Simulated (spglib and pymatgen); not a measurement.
# Er(AlC)₃: one structure

```yaml
crystal:
  lattice:
    - [3.40229, 0.00000, 0.00000]
    - [-1.70115, 2.94647, 0.00000]
    - [0.00000, 0.00000, 17.15306]
  atoms:
    - { symbol: Er, position: [0.00000, 0.00000, 0.00000] }
    - { symbol: Er, position: [0.00000, 0.00000, 0.50000] }
    - { symbol: Al, position: [0.66667, 0.33333, 0.86657] }
    - { symbol: Al, position: [0.33333, 0.66667, 0.13343] }
    - { symbol: Al, position: [0.33333, 0.66667, 0.36657] }
    - { symbol: Al, position: [0.66667, 0.33333, 0.63343] }
    - { symbol: Al, position: [0.66667, 0.33333, 0.25000] }
    - { symbol: Al, position: [0.33333, 0.66667, 0.75000] }
    - { symbol: C, position: [0.66667, 0.33333, 0.40782] }
    - { symbol: C, position: [0.33333, 0.66667, 0.59218] }
    - { symbol: C, position: [0.33333, 0.66667, 0.90782] }
    - { symbol: C, position: [0.66667, 0.33333, 0.09218] }
    - { symbol: C, position: [0.66667, 0.33333, 0.75000] }
    - { symbol: C, position: [0.33333, 0.66667, 0.25000] }
```

Problem. Give the reciprocal lattice vectors (with 2π) and the volume of the Brillouin zone.

Solution. rows in 1/Å:
```
1.8468  1.0662  0.0000
0.0000  2.1324  0.0000
0.0000  0.0000  0.3663
```

Zone volume 1.443 Å⁻³.

Problem. Reduce the Γ-centred 18×18×4 Monkhorst–Pack mesh by symmetry and time reversal: how many points are left?

Solution. 111 of 1296.

Problem. Which high-symmetry points and path would a band plot use?

Solution. One answer among several that fit: the path of Hinuma et al. (seekpath, lattice type hP2): Γ–M, M–K, K–Γ, Γ–A, A–L, L–H, H–A, L–M, H–K.

| point | k1 | k2 | k3 |
|---|---|---|---|
| Γ | 0.0000 | 0.0000 | 0.0000 |
| M | 0.5000 | 0.0000 | 0.0000 |
| K | 0.3333 | 0.3333 | 0.0000 |
| A | 0.0000 | 0.0000 | 0.5000 |
| L | 0.5000 | 0.0000 | 0.5000 |
| H | 0.3333 | 0.3333 | 0.5000 |

The structure is the DFT-relaxed one (GGA, GGA+U or r2SCAN) of Materials Project entry mp-1104636. (spglib and pymatgen; tolerance 0.01 Å.)
